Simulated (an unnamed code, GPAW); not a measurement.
## Screening of a field by 1T-CrTe2 under 2H-NbSTe, AA'

Aim: the dipole that a field along the normal induces in 1T-CrTe2 under 2H-NbSTe, AA'.

Program: GPAW 26.7.0 and the unnamed code. Level of theory: unnamed-code plane waves; layer without images along its normal, relaxation of atoms and in-plane cell, with D3(BJ) dispersion, in the first sound run; inputs show where later runs differ. Results are calculated unless marked as measured.

### 1. Set-up

The cell holds 6 atoms: 3 Te, 1 Cr, 1 Nb and 1 S. Its edges and angles: a = 3.655 Å, b = 3.655 Å, c = 25.884 Å, α = 90.0°, β = 90.0°, γ = 120.0°. Regions: layer 1: 1T-CrTe2, 3 atoms (2 Te and 1 Cr); layer 2: 2H-NbSTe, 3 atoms (1 Te, 1 Nb and 1 S). Vacuum lies along c.

### 2. Relaxing the atoms

The atoms are relaxed first, since the surface dipole, and with it the work function, follows the positions of the outer layers.

The input, input.yaml:

```yaml
crystal:
  lattice:
    - [3.655216, 0.0, 0.0]
    - [-1.827608, 3.1655099123, 0.0]
    - [0.0, 0.0, 25.8843712606]
  atoms:
    - { symbol: Te, position: [0.6666666667, 0.3333333333, 0.3090668079] }
    - { symbol: Cr, position: [0.0, 0.0, 0.3700182014], spin: 3.0 }
    - { symbol: Te, position: [0.3333333333, 0.6666666667, 0.430969595] }
    - { symbol: Te, position: [0.0, 0.0, 0.5584596532] }
    - { symbol: Nb, position: [0.3333333333, 0.6666666667, 0.6347759247] }
    - { symbol: S, position: [0.0, 0.0, 0.6909331921] }
  periodic: [true, true, false]
magnetization:
  spin_polarized: true
kpoints:
  mp_grid: { grid: [9, 9, 1] }
hamiltonian:
  xc: pbe
  dispersion: d3bj
scf:
  occupations: { method: fermi_dirac, width: 0.05 }
relax:
  f_tol: 0.01
  max_steps: 90
  cell: {}
```

The run is started by

```bash
> dft run input.yaml --threads 4 --pin off --max-ram 8192MiB --backend cpu --events-out ev --progress --plain --runs-dir out
```

Numbers of over 12 decimals in the logs are rounded to 6 here.

Output:

```text
Warning: crystal.periodic: the lattice vector that does not repeat stood 0.000° off the slab's normal, 25.884 Å along it as the deck builds it. The run solves the slab on a vector along the normal, 43.569 Å long, with every atom where it was (on the deck's vector they left 16.00 Å outside them, and the widest stretch free of ions among them is 3.30 Å). A fractional position that the run reports is one of the run's ce [...]
crystal.periodic: the lattice vector that does not repeat stood 0.000° off the slab's normal, 25.884 Å along it as the deck builds it. The run solves the slab on a vector along the normal, 43.569 Å long, with every atom where it was (on the deck's vector they left 16.00 Å outside them, and the widest stretch free of ions among them is 3.30 Å). A fractional position that the run reports is one of the run's cell, which [...]
Engine: dft, x86_64-unknown-linux-gnu
Pseudopotentials: kind: paw
Pseudopotential: Te, paw, valence charge 16, recommended cutoff 420 eV (normal), Te.paw
Pseudopotential: Cr, paw, valence charge 14, recommended cutoff 420 eV (normal), Cr.paw
Pseudopotential: Nb, paw, valence charge 13, recommended cutoff 420 eV (normal), Nb.paw
Pseudopotential: S, paw, valence charge 6, recommended cutoff 420 eV (normal), S.paw
Functional definition: PBE
  parameter kappa = 0.804
  parameter beta = 0.066725
  exchange = pbe_x(kappa = kappa, mu = beta*pi^2/3)
  correlation = pbe_c(beta = beta)
Crystal: 6 atoms, lattice volume = 504.117 Å³
Basis set: ecut = 420 eV, 9709 PW (Γ), exchange–correlation on 50×50×600 points (8 copies of the dense FFT grid, shifted against one another)
Bands: 51, of which v1, the nominal top of the filled ones, is band 41 counted from 1 (40 counted from 0)
Symmetry: 6 space group operations
Space group: P3m1 (ITA 156), of the structure as read, at distance tolerance 8.0e-5 Å
Magnetic group: BNS 156.49 (UNI 1279), of the structure as read, at distance tolerance 8.0e-5 Å
k-points: 12 of 81 (time reversal used)
Non-local potential: Te, projectors of the file, l = 0: 2, l = 1: 2, l = 2: 2, l = 3: 2
Non-local potential: Cr, projectors of the file, l = 0: 3, l = 1: 2, l = 2: 3, l = 3: 1
Non-local potential: Nb, projectors of the file, l = 0: 3, l = 1: 2, l = 2: 2, l = 3: 1
Non-local potential: S, projectors of the file, l = 0: 2, l = 1: 2, l = 2: 2
PAW form: soft (Blöchl's): semilocal exchange-correlation on the pseudo side does not see the compensation charge
PAW one-centre angular grid: Te, 590 points (default); XC on 64 Gauss nodes
PAW one-centre angular grid: Cr, 590 points (default); XC on 64 Gauss nodes
PAW one-centre angular grid: Nb, 590 points (default); XC on 64 Gauss nodes
PAW one-centre angular grid: S, 110 points (default); XC on 64 Gauss nodes
Initial density: superposition of atomic densities (neutral atoms: chi_scale 0, normalization atom)
Starting moments: Σ|m| = 3 μB on 1 of 6 sites
Initial wavefunctions: pseudopotential atomic-orbital guess
Functional: x = pbe(κ = 0.804, μ = 0.219515), c = pbe(β = 0.066725)
SCF iter   1: F=—  HF=-29779.364171 eV  |F-HF|=—  |Δ(HF+E_count)|=         —  Δρ=2.14e-2 (↑2.14e-2 ↓1.81e-2)  dr2=1.34e1  dr2_m=1.18e-1  M=2.386 μB ∫|m|=2.943 μB  β_m=0.30  ethr=3.10e-3  ⟨swp⟩=18.6  Hψ=8404  notcnv=0  defer=4
Mixer restart at iter 1: flushing history
preconditioner: auto → LDOS  [metal: Δε(μ)=0.019 eV  Ē_g=7.819 eV  σ=0.050 eV  W_gap=0.09  n_scr=56 (ndim 8)  ℏωp=9.8 eV  f_vac=0.685  D(μ)=5.93/eV (n_scr^D=20)]
spin=Collinear: LDOS preconditioning applied to the charge; magnetization (m = ρ↑ − ρ↓) channel mixes plain (no charge-response kernel on spin).
SCF iter   2: F=—  HF=-29777.731261 eV  |F-HF|=—  |Δ(HF+E_count)|=    1.63e0  Δρ=1.27e-2 (↑1.26e-2 ↓1.27e-2)  dr2=5.99e0  dr2_m=5.14e-2  M=2.312 μB ∫|m|=3.024 μB  β_m=0.50  ethr=3.10e-3  ⟨swp⟩=3.2  Hψ=2188  notcnv=0  defer=49
SCF iter   3: F=—  HF=-29776.866825 eV  |F-HF|=—  |Δ(HF+E_count)|=   8.64e-1  Δρ=4.53e-3 (↑4.21e-3 ↓4.53e-3)  dr2=8.37e-1  dr2_m=6.82e-3  M=2.250 μB ∫|m|=3.096 μB  β_m=0.59  ethr=3.10e-3  ⟨swp⟩=3.2  Hψ=2416  notcnv=0  defer=49
SCF iter   4: F=—  HF=-29776.870521 eV  |F-HF|=—  |Δ(HF+E_count)|=   3.70e-3  Δρ=2.41e-3 (↑2.41e-3 ↓2.31e-3)  dr2=2.10e-1  dr2_m=2.39e-3  M=2.246 μB ∫|m|=3.132 μB  β_m=0.77  ethr=1.03e-3  ⟨swp⟩=2.3  Hψ=1972  notcnv=0  defer=49
SCF iter   5: F=—  HF=-29776.874184 eV  |F-HF|=—  |Δ(HF+E_count)|=         —  Δρ=1.20e-3 (↑1.20e-3 ↓6.07e-4)  dr2=9.47e-2  dr2_m=1.85e-3  M=2.265 μB ∫|m|=3.207 μB  β_m=0.77  ethr=2.59e-4  ⟨swp⟩=3.0  Hψ=2056  notcnv=0  defer=49
SCF iter   6: F=—  HF=-29776.874945 eV  |F-HF|=—  |Δ(HF+E_count)|=   7.61e-4  Δρ=5.55e-4 (↑5.55e-4 ↓4.17e-4)  dr2=3.09e-2  dr2_m=5.47e-5  M=2.242 μB ∫|m|=3.210 μB  β_m=0.71  ethr=1.17e-4  ⟨swp⟩=1.8  Hψ=1508  notcnv=0  defer=49
SCF iter   7: F=—  HF=-29776.874450 eV  |F-HF|=—  |Δ(HF+E_count)|=   4.95e-4  Δρ=3.14e-4 (↑3.14e-4 ↓1.67e-4)  dr2=8.93e-3  dr2_m=1.17e-4  M=2.215 μB ∫|m|=3.219 μB  β_m=0.78  ethr=3.81e-5  ⟨swp⟩=2.0  Hψ=1619  notcnv=0  defer=49
SCF iter   8: F=—  HF=-29776.874623 eV  |F-HF|=—  |Δ(HF+E_count)|=   1.73e-4  Δρ=1.73e-4 (↑1.73e-4 ↓1.18e-4)  dr2=4.11e-4  dr2_m=8.11e-5  M=2.187 μB ∫|m|=3.245 μB  β_m=0.81  ethr=1.10e-5  ⟨swp⟩=2.0  Hψ=1616  notcnv=0  defer=49
SCF iter   9: F=—  HF=-29776.874903 eV  |F-HF|=—  |Δ(HF+E_count)|=   2.80e-4  Δρ=1.91e-4 (↑1.65e-4 ↓1.91e-4)  dr2=3.35e-5  dr2_m=1.43e-4  M=2.150 μB ∫|m|=3.279 μB  β_m=0.90  ethr=5.07e-7  ⟨swp⟩=3.0  Hψ=2183  notcnv=0  defer=49
SCF iter  10: F=—  HF=-29776.875304 eV  |F-HF|=—  |Δ(HF+E_count)|=   4.01e-4  Δρ=2.21e-4 (↑2.21e-4 ↓2.18e-4)  dr2=4.45e-6  dr2_m=2.22e-4  M=2.111 μB ∫|m|=3.319 μB  β_m=0.90  ethr=4.13e-8  ⟨swp⟩=3.4  Hψ=2709  notcnv=0  defer=49
SCF iter  11: F=—  HF=-29776.875543 eV  |F-HF|=—  |Δ(HF+E_count)|=   2.39e-4  Δρ=2.46e-4 (↑2.46e-4 ↓2.38e-4)  dr2=2.23e-5  dr2_m=2.70e-4  M=2.091 μB ∫|m|=3.339 μB  β_m=0.30  ethr=5.50e-9  ⟨swp⟩=3.8  Hψ=2831  notcnv=0  defer=49
SCF iter  12: F=—  HF=-29776.875267 eV  |F-HF|=—  |Δ(HF+E_count)|=   2.76e-4  Δρ=2.18e-4 (↑2.18e-4 ↓2.14e-4)  dr2=2.14e-6  dr2_m=2.15e-4  M=2.114 μB ∫|m|=3.315 μB  β_m=0.30  ethr=5.50e-9  ⟨swp⟩=3.7  Hψ=2680  notcnv=0  defer=49
SCF iter  13: F=-29776.876469 eV  HF=-29776.876045 eV  |F-HF|=4.24e-4  |Δ(HF+E_count)|=   7.78e-4  Δρ=2.83e-4 (↑2.83e-4 ↓2.79e-4)  dr2=2.05e-5  dr2_m=3.65e-4  M=2.055 μB ∫|m|=3.376 μB  β_m=0.22  ethr=2.64e-9  ⟨swp⟩=5.0  Hψ=3757  notcnv=0  defer=49
[...]
relax step   7: F+E_penalty+E_count = -29777.15068477 eV  Δ(F+E_penalty+E_count) = -7.820e-6 eV  max|allowed force component| = 8.885e-5 eV/Å  Δτ_max = 0.0011 Å  P = +0.001 N/m  Ω = 472.215 Å³  energy of the carried Pulay correction = +1.649e-3 eV  fix = [c, alpha, beta]  reactions: c +0.000 N/m  (6 SCF iters, dr2 threshold 8.49e-9 eV, accepted)
Basis set: ecut = 420 eV, 9151 PW (Γ), exchange–correlation on 48×48×600 points (8 copies of the dense FFT grid, shifted against one another)
Initial wavefunctions: pseudopotential atomic-orbital guess (no wavefunctions were taken with the density)
iter 1 solved again at ethr=1.67e-7 eV; its pass at ethr=3.10e-3 eV (dr2=1.35e-4 eV) is discarded
SCF iter   1: F=—  HF=-29777.149120 eV  |F-HF|=—  |Δ(HF+E_count)|=         —  Δρ=2.16e-5 (↑2.16e-5 ↓2.03e-5)  dr2=1.07e-5  dr2_m=2.66e-7  M=1.949 μB ∫|m|=3.715 μB  β_m=0.65  ethr=1.67e-7  ⟨swp⟩=6.2  Hψ=13514  notcnv=0
spin=Collinear: LDOS preconditioning applied to the charge; magnetization (m = ρ↑ − ρ↓) channel mixes plain (no charge-response kernel on spin).
SCF iter   2: F=—  HF=-29777.149113 eV  |F-HF|=—  |Δ(HF+E_count)|=   7.36e-6  Δρ=8.54e-6 (↑8.54e-6 ↓7.65e-6)  dr2=2.82e-6  dr2_m=2.32e-8  M=1.949 μB ∫|m|=3.715 μB  β_m=0.55  ethr=1.32e-8  ⟨swp⟩=3.0  Hψ=2490  notcnv=0
SCF iter   3: F=—  HF=-29777.149113 eV  |F-HF|=—  |Δ(HF+E_count)|=   2.06e-7  Δρ=3.53e-6 (↑3.53e-6 ↓2.85e-6)  dr2=1.57e-7  dr2_m=3.85e-8  M=1.949 μB ∫|m|=3.716 μB  β_m=0.55  ethr=3.49e-9  ⟨swp⟩=1.9  Hψ=1454  notcnv=0
SCF iter   4: F=—  HF=-29777.149113 eV  |F-HF|=—  |Δ(HF+E_count)|=   1.30e-7  Δρ=1.59e-6 (↑1.02e-6 ↓1.59e-6)  dr2=1.71e-8  dr2_m=6.51e-9  M=1.949 μB ∫|m|=3.716 μB  β_m=0.63  ethr=1.94e-10  ⟨swp⟩=3.3  Hψ=2431  notcnv=0
SCF iter   5: F=—  HF=-29777.149113 eV  |F-HF|=—  |Δ(HF+E_count)|=   6.45e-8  Δρ=8.23e-7 (↑8.23e-7 ↓4.79e-7)  dr2=2.63e-9  dr2_m=1.64e-9  M=1.949 μB ∫|m|=3.716 μB  β_m=0.61  ethr=2.12e-11  ⟨swp⟩=3.8  Hψ=2582  notcnv=0
SCF iter   6: F=—  HF=-29777.149113 eV  |F-HF|=—  |Δ(HF+E_count)|=   5.55e-9  Δρ=1.64e-7 (↑1.64e-7 ↓1.50e-7)  dr2=2.89e-10  dr2_m=9.18e-11  M=1.949 μB ∫|m|=3.716 μB  β_m=0.65  ethr=3.25e-12  ⟨swp⟩=3.0  Hψ=2474  notcnv=0
SCF iter   7: F=—  HF=-29777.149113 eV  |F-HF|=—  |Δ(HF+E_count)|=    0.00e0  Δρ=7.91e-8 (↑7.91e-8 ↓7.02e-8)  dr2=4.19e-11  dr2_m=2.13e-11  M=1.949 μB ∫|m|=3.716 μB  β_m=0.77  ethr=1.00e-12  ⟨swp⟩=2.9  Hψ=2159  notcnv=0
SCF iter   8: F=—  HF=-29777.149113 eV  |F-HF|=—  |Δ(HF+E_count)|=   1.27e-9  Δρ=4.16e-8 (↑3.92e-8 ↓4.16e-8)  dr2=5.02e-12  dr2_m=6.70e-12  M=1.949 μB ∫|m|=3.716 μB  β_m=0.88  ethr=1.00e-12  ⟨swp⟩=1.8  Hψ=1398  notcnv=0
SCF iter   9: F=—  HF=-29777.149113 eV  |F-HF|=—  |Δ(HF+E_count)|=  8.37e-11  Δρ=1.42e-8 (↑1.42e-8 ↓1.05e-8)  dr2=6.34e-12  dr2_m=3.51e-13  M=1.949 μB ∫|m|=3.716 μB  β_m=0.82  ethr=1.00e-12  ⟨swp⟩=1.8  Hψ=1534  notcnv=0
SCF iter  10: F=—  HF=-29777.149113 eV  |F-HF|=—  |Δ(HF+E_count)|=  1.82e-11  Δρ=1.92e-8 (↑1.92e-8 ↓8.53e-9)  dr2=2.70e-11  dr2_m=1.70e-13  M=1.949 μB ∫|m|=3.716 μB  β_m=0.74  ethr=1.00e-12  ⟨swp⟩=1.9  Hψ=1395  notcnv=0
SCF iter  11: F=-29777.149113 eV  HF=-29777.149113 eV  |F-HF|=7.28e-12  |Δ(HF+E_count)|=  4.00e-11  Δρ=8.66e-9 (↑8.66e-9 ↓3.81e-9)  dr2=4.38e-12  dr2_m=3.72e-14  M=1.949 μB ∫|m|=3.716 μB  ethr=1.00e-12  ⟨swp⟩=7.1  Hψ=6394  notcnv=0
WARN: dispersion: an atom stands within reach of a switch of its C6 between two reference coordination numbers of its element: through that C6 alone, e_disp changes by 0.025 eV or more while the distances to its neighbours run over a stretch of 0.05 Å that contains this geometry (sites counted from 0 in the run's list of atoms or, in a supercell that it derives, in that cell's: here a list of 6) — site 1 (Cr): coordination number 6.033 (about 5.83 to 6.24 with every neighbour 0.05 Å farther or nearer), switch near 6.223 between the references 1.827 (weight 1.00) and 10.619 (weight 0.00), e_disp changing by some 0.16 eV. [rest of the remark cut]
SCF 8 converged in 11 iterations: F = -29777.149113 eV  dr2 = 4.38e-12
relax step   8: F+E_penalty+E_count = -29777.14911300 eV  Δ(F+E_penalty+E_count) = +1.572e-3 eV  max|allowed force component| = 2.433e-4 eV/Å  Δτ_max = 0.0000 Å  P = -0.001 N/m  Ω = 472.215 Å³  fix = [c, alpha, beta]  reactions: c -0.000 N/m  stress off target by 1.02e-3 N/m on what of the cell is left free  SCF on the basis re-selected at this cell (its energy is not comparable with the rows above)  (11 SCF iters)
basis re-selected at this cell: Δ(F+E_penalty+E_count) = +1.572e-3 eV, ΔP = -0.002 N/m vs the last step (what re-selecting the basis moved, of the pressure what is left beyond the Pulay correction that the steps carried, after the strain that the cell walked since its last selection, with what the two solves' SCF thresholds leave and, on support functions, any second-order correction that the steps lacked; it is no measure of the basis error at this ecutwfc). The dense FFT grid was sized anew with the basis: this SCF ran on 24×24×300 points, the steps before it on 25×25×300, so part of this shift can come from that change (see relax.cell in the input reference). [rest of the remark cut]
SCF converged after 11 iterations
Magnetization: 1.9490 μB (41.4745 up, 39.5255 down)
Absolute magnetization: 3.7205 μB (∫|ρ↑−ρ↓|, with the PAW one-centre terms)
Spin contamination: 0.7358 ħ² per cell (⟨S²⟩ above its minimum at these occupations)
Per-site moments (μB) at R_I (Å): [(-0.106207, 1.103084), (2.582762, 1.098308), (-0.097698, 1.098308), (-0.016816, 1.165010), (-0.257224, 1.018256), (-0.037639, 1.018256)]
Free energy (F): -29777.149113 eV
Harris-Foulkes:  -29777.149113 eV  (|F-HF|=7.28e-12)
Internal energy: -29777.117920 eV  (E = F + TS)
E sigma→0 (E₀):  -29777.133517 eV
Entropy (-TS):   -0.031193 eV (-5.199 meV/atom)
Fermi energy:    -5.179767 eV
--- Per-component energies (eV) ---
  E_band       = -2369.123087
  E_kinetic    = 1387.286152
  E_local      = -387323.336461  (includes V_loc(G=0)·N_el)
  E_nonlocal   = -699.611698
  E_hartree    = 193277.143973
  E_xc         = -785.269179
  E_vxc        = -791.058401  (∫ρ·V_xc dr)
  E_paw        = -18859.304050  (= ΣΔE_a)
  E_vpaw       = -1496.690158  (= ΣTr[D̂ρ^β])
  E_aug_tail   = -0.000181  (compensation charges beyond the density's cutoff)
  E_ewald      = 183228.597937
  E_disp       = -2.624413  (pairwise vdW)
  E_smearing   = -0.031193  (= −TS)
  E_closure    = -0.000000  (closes the sum)
  Σ components = -29777.149113   (vs F -29777.149113, Δ=0.00e0)
--- Forces (eV/Å), atoms counted from 1 ---
  atom   1  Te     0.00000000     0.00000000    -0.00018147
  atom   2  Cr     0.00000000    -0.00000000    -0.00000168
  atom   3  Te     0.00000000    -0.00000000     0.00022142
  atom   4  Te     0.00000000     0.00000000    -0.00024323
  atom   5  Nb     0.00000000     0.00000000     0.00020708
  atom   6  S      0.00000000     0.00000000    -0.00000199
  max |Σ_I F_I| component: 1.26e-7 eV/Å
--- 2D stress c σ (N/m, compression-positive) ---
       -0.001016       0.000000       0.000000
        0.000000      -0.001016      -0.000000
        0.000000      -0.000000      -0.000000
  P = ½ c Tr σ = -0.0010 N/m
--- Relaxed structure (7 steps of the walk, 6 accepted, 1 SCFs on fresh bases) ---
  F+E_penalty+E_count = -29777.14911300 eV   max|allowed force component| = 2.433e-4 eV/Å   (the final SCF, on the basis selected at the relaxed cell)
  cell:  # Å, volume = 472.2148 Å³
    - [3.537667, 0, 0]
    - [-1.768834, 3.063710, 0]
    - [0, 0, 43.568743]
  atoms:
    - { symbol: Te, position: [0.666667, 0.333333, 0.179883] }
    - { symbol: Cr, position: [-2.475541088534731e-17, -6.3354819247890324e-18, 0.219500] }
    - { symbol: Te, position: [0.333333, 0.666667, 0.258705] }
    - { symbol: Te, position: [-2.4324937465001547e-17, -5.474535084097509e-18, 0.333144] }
    - { symbol: Nb, position: [0.333333, 0.666667, 0.377915] }
    - { symbol: S, position: [-2.4863414722722368e-17, -6.5514895995391545e-18, 0.409733] }
```

Wall time 2.7 min (4 threads of Intel Xeon Platinum 8488C (Sapphire Rapids), shared host); peak memory 1.3 GiB.

Relaxation path:

| step | energy less that of the first step (eV) | largest force component (eV/Å) | volume (Å³) |
| --- | --- | --- | --- |
| 1 | 0.0000 | 1.1353 | 504.12 |
| 2 | -0.1829 | 0.9846 | 481.51 |
| 3 | -0.2535 | 0.2880 | 471.17 |
| 4 | -0.2467 | 0.1774 | 471.26 |
| 5 | -0.2630 | 0.0241 | 472.09 |
| 6 | -0.2630 | 0.0117 | 472.19 |
| 7 | -0.2630 | 0.0001 | 472.21 |
| 8* | -0.2614 | 0.0002 | 472.21 |

Relaxation steps marked * repeat the geometry before them on a plane-wave basis chosen anew for their cell, so energy and pressure can jump there. Relaxation step 4 was tried and not accepted.

Forces are held to the 6 operations that the run works with; a distortion that breaks them can't arise in this run.

```
cell as run  before  after  change
      a (Å)   3.655  3.538  -3.2 %
      b (Å)   3.655  3.538  -3.2 %
```

The atoms that moved most (Å, along periodic axes as changes of fractional coordinates times the final cell, across vacuum about the mean position):

```csv
atom,dx,dy,dz,length
Te1,0.000,0.000,-0.163,0.163
Te3,0.000,0.000,0.116,0.116
Te4,0.000,0.000,0.059,0.059
Nb5,0.000,0.000,0.034,0.034
S6,0.000,0.000,-0.033,0.033
Cr2,0.000,0.000,-0.014,0.014
```

Final coordinates:

```xyz
6
Lattice="3.5377 0.0000 0.0000 -1.7688 3.0637 0.0000 0.0000 0.0000 43.5687" Properties=species:S:1:pos:R:3
Te    1.7688    1.0212    7.8373
Cr    0.0000    0.0000    9.5634
Te    0.0000    2.0425   11.2714
Te    0.0000    0.0000   14.5147
Nb    0.0000    2.0425   16.4653
S     0.0000    0.0000   17.8516
```

This step gave:

```
free energy            : -29777.1491 eV
smearing term TS       : 0.03119 eV
magnetization          : 1.949 μB
absolute magnetization : 3.720 μB
site moments           : -0.1062, 2.583, -0.09770, -0.01682, -0.2572, -0.03764 μB
symmetry operations    : 6
```

Site moment by atom:

```csv
atom,site moment (μB)
Te1,-0.11
Cr2,2.58
Te3,-0.10
Te4,-0.02
Nb5,-0.26
S6,-0.04
```

The relaxation lowered the energy of the cell by 0.261 eV.

(Part 1 of 3 ends here.)

[Logs are printed without paths, hosts, clocks, repeated set-up lines and the standing remarks that a program may print on its own settings, such as how far it seeks lower states.]

[Hosts, paths, dates, database ids (printed as entryN), source tags and the programs' standing remarks are cut or masked in the printed files.]
